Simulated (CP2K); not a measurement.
A self-consistent single point of InP (P1, 2 atoms in the cell) with CP2K.

Level of theory: PBE, GPW, DZVP-MOLOPT-SR-GTH basis, GTH-PBE potentials (GTH_POTENTIALS) (CP2K 2026.2).

The change in words: lattice scaled by 0.98. Reference geometry:
```yaml
crystal:
  lattice:
    - [4.17472, 0.00000, 0.00000]
    - [2.08736, 3.61542, 0.00000]
    - [2.08736, 1.20514, 3.40865]
  atoms:
    - { symbol: In, position: [0.99855, 0.99934, 0.99960] }
    - { symbol: P, position: [0.25145, 0.25066, 0.25040] }
```

Reference input (self-consistent single point, DFT PBE, GPW, DZVP-MOLOPT-SR-GTH basis, GTH-PBE potentials (GTH_POTENTIALS)): CUTOFF = 500 Ry; REL_CUTOFF = 60 Ry; SMEAR/METHOD = FERMI_DIRAC; ELECTRONIC_TEMPERATURE = 580.23 K; KPOINTS/SCHEME = MONKHORST-PACK 8 8 8; GAMMA_CENTERED = T; XC_FUNCTIONAL = PBE; In/BASIS_SET = DZVP-MOLOPT-SR-GTH; In/POTENTIAL = GTH-PBE-q13; P/BASIS_SET = DZVP-MOLOPT-SR-GTH; P/POTENTIAL = GTH-PBE-q5; METHOD = GPW. This run's input differs from it in these lines:

```diff
@@ -64,5 +64,5 @@
     &CELL
-      A 4.17472300 0.00000000 0.00000000
-      B 2.08736200 3.61541600 0.00000000
-      C 2.08736200 1.20513900 3.40864700
+      A 4.09122900 0.00000000 0.00000000
+      B 2.04561500 3.54310900 0.00000000
+      C 2.04561500 1.18103600 3.34047500
       PERIODIC XYZ
@@ -70,4 +70,4 @@
     &COORD
-      In      -0.00823464    -0.00285256    -0.00134982
-      P        2.09559639     1.20799131     0.85351157
+      In      -0.00806995    -0.00279551    -0.00132283
+      P        2.05368470     1.18383176     0.83644158
     &END COORD
```

Log, with long lists cut:

```
 SCF WAVEFUNCTION OPTIMIZATION

  Step     Update method      Time    Convergence         Total energy    Change
     1 NoMix/Diag. 0.30E+00      -     1.47615749       -63.0230761630 -6.30E+01
     2 Broy./Diag. 0.30E+00      -     0.06163235       -62.8924400410  1.31E-01
     3 Broy./Diag. 0.30E+00      -     0.12265426       -62.8838273706  8.61E-03
     4 Broy./Diag. 0.30E+00      -     0.01056864       -62.9049639795 -2.11E-02
     5 Broy./Diag. 0.30E+00      -     0.00309271       -62.9182849110 -1.33E-02
     6 Broy./Diag. 0.30E+00      -     0.00140456       -62.9148647124  3.42E-03
   [... 5 lines left out ...]
    12 Broy./Diag. 0.30E+00      -     0.00000182       -62.9193629037  6.24E-06
    13 Broy./Diag. 0.30E+00      -     0.00000099       -62.9193603055  2.60E-06
    14 Broy./Diag. 0.30E+00      -     0.00000026       -62.9193589242  1.38E-06
    15 Broy./Diag. 0.30E+00      -     0.00000004       -62.9193588114  1.13E-07
  *** SCF run converged in    15 steps ***

  Overlap energy of the core charge distribution:               0.00000000022391
  Self energy of the core charge distribution:               -106.35184076003340
  Core Hamiltonian energy:                                     31.75373783361499
  Hartree energy:                                              20.84102944434889
  Exchange-correlation energy:                                 -9.16228529181959
  Electronic entropic energy:                                  -0.00000003770755
  Fermi energy:                                                 0.20986376667873

  Total energy:                                               -62.91935881137279
  Total energy (extrapolated to T->0):                        -62.91935879251901

                     Mulliken Population Analysis

   [... lines left out ...]

 STRESS| Analytical stress tensor [bar]
 STRESS|                        x                   y                   z
 STRESS|      x        6.92055197497E+04  -4.73828458940E+03  -3.34005292071E+03
 STRESS|      y       -4.73828458940E+03   7.24236567892E+04  -1.10507064540E+03
 STRESS|      z       -3.34005292071E+03  -1.10507064540E+03   7.23690846512E+04
 STRESS| 1/3 Trace                                             7.13327537300E+04
```

The run converged in 15 iterations. Against the reference run the free energy rises by 43.2 meV/atom, the pressure goes from 2.27 to 7.13 GPa, the largest force goes from 0.140 to 0.160 eV/Å and the gap on the mesh goes from 0.523 to 0.855 eV.

The starting cell comes from a database of computed structures (which also holds hypothetical and non-ambient phases and stackings), without a prior relaxation at this level. Its atoms were displaced at random from the sites of space group no. 216. For this run, on top of that: lattice scaled by 0.98. Values carry the incompleteness of an atom-centred basis. With a pressure of about 7 GPa the cell is away from its equilibrium volume at this level.

Cost on one core of a shared machine: roughly 80 s.
